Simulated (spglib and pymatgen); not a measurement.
Space group Fd-3m, origin choice 1 (No. 227); a = b = c = 7.6610 Å, α = β = γ = 90.00°

```tsv
atom	site	symmetry	x	y	z
Ca	8a	-43m	0.0000	0.0000	0.0000
Pt	16d	.-3m	0.6250	0.6250	0.6250
```

The cell is strained by +3 % along [010]; perpendicular directions and fractional coordinates are kept.

Q: What space group results, and how do the sites split?

A: Tetragonal, point group 4/mmm (order 16, from 48), Pearson symbol tI12. Geometry alone; nothing is said of energy. Sites in one of the equivalent settings:

Space group I4₁/amd, origin choice 1 (No. 141); a = b = 5.417 Å, c = 7.891 Å, α = β = γ = 90.00°

```csv
atom,site,symmetry,x,y,z
Ca,4a,-4m2,0.0000,0.0000,0.0000
Pt,8d,.2/m.,0.2500,0.0000,0.3750
```

Coordinates from mp-842 of the Materials Project (computed, not measured). Analysis: spglib and pymatgen, 0.01 Å.
